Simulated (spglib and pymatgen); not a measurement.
A powder of CsHoO₂ is hexagonal.

Simulated powder pattern, Cu Kα, λ = 1.54184 Å (kinematic, ideal powder, no thermal factors, no anomalous dispersion; the 18 strongest lines at most, above 1 %, up to 2θ = 90°):

```tsv
2θ (°)	I/Imax (%)
12.97	7.5
26.10	45
29.37	8.6
30.11	24
32.22	100
35.50	32
39.69	14
44.59	7.9
50.06	36
52.09	28
53.69	6.3
59.17	29
62.59	15
64.63	4.9
75.14	11
76.46	8.7
78.08	13
85.71	13
```

Assign Miller indices and find the cell.

Centring P, a = 3.5115 Å, b = 3.5115 Å, c = 13.6563 Å, α = 90.00°, β = 90.00°, γ = 120.00°. Lines: 12.97° (0002), 26.10° (0004), 29.37° (1 0 -1 0), 30.11° (1 0 -1 1), 32.22° (1 0 -1 2), 35.50° (1 0 -1 3), 39.69° (1 0 -1 4), 44.59° (1 0 -1 5), 50.06° (1 0 -1 6), 52.09° (1 1 -2 0), 53.69° (0008), 59.17° (1 1 -2 4), 62.59° (2 0 -2 2), 64.63° (2 0 -2 3), 75.14° (2 0 -2 6), 76.46° (1 0 -1 10), 78.08° (1 1 -2 8), 85.71° (2 1 -3 2). The structure behind the pattern has space group P6₃/mmc (No. 194); the lines alone need not fix it.

Coordinates from mp-754154 of the Materials Project (computed, not measured). Worked out with spglib and pymatgen to 0.01 Å.
